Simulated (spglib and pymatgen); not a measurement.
Simulated powder pattern, Cu Kα, λ = 1.54184 Å (kinematic, ideal powder, no thermal factors, no anomalous dispersion; the 14 strongest lines at most, above 1 %, up to 2θ = 90°):

| 2θ (°) | I/Imax (%) |
|---|---|
| 16.26 | 22 |
| 26.71 | 100 |
| 32.86 | 9.3 |
| 36.88 | 28 |
| 46.12 | 18 |
| 50.22 | 44 |
| 55.02 | 10 |
| 60.46 | 18 |
| 66.44 | 11 |
| 68.09 | 8.6 |
| 80.03 | 8.0 |
| 80.80 | 8.3 |
| 84.67 | 7.9 |
| 87.73 | 7.8 |

To which candidate does the pattern belong?
A) SrNi5As3, Cmcm (No. 63), a = 3.7336 Å, b = 12.1398 Å, c = 11.8471 Å, α = β = γ = 90.00°
B) Sr(GaAs)2, P2/m (No. 10), a = 9.6221 Å, b = 4.0614 Å, c = 12.5684 Å, α = γ = 90.00°, β = 95.94°
C) Sr(AsO3)2, P6₃/mcm (No. 193), a = b = 4.8743 Å, c = 10.9027 Å, α = β = 90.00°, γ = 120.00°
D) Sr4Ti3O10, I4/mmm (No. 139), a = b = 3.9107 Å, c = 28.1832 Å, α = β = γ = 90.00°

C, Sr(AsO3)2, P6₃/mcm (No. 193), a = b = 4.8743 Å, c = 10.9027 Å, α = β = 90.00°, γ = 120.00°

Other candidates: Sr(GaAs)2, DFT-relaxed, Materials Project mp-972120; SrNi5As3, DFT-relaxed, Materials Project mp-17396; Sr4Ti3O10, DFT-relaxed, Materials Project mp-31213.

Structure: Materials Project mp-983061, relaxed with DFT. Worked out with spglib and pymatgen to 0.01 Å.
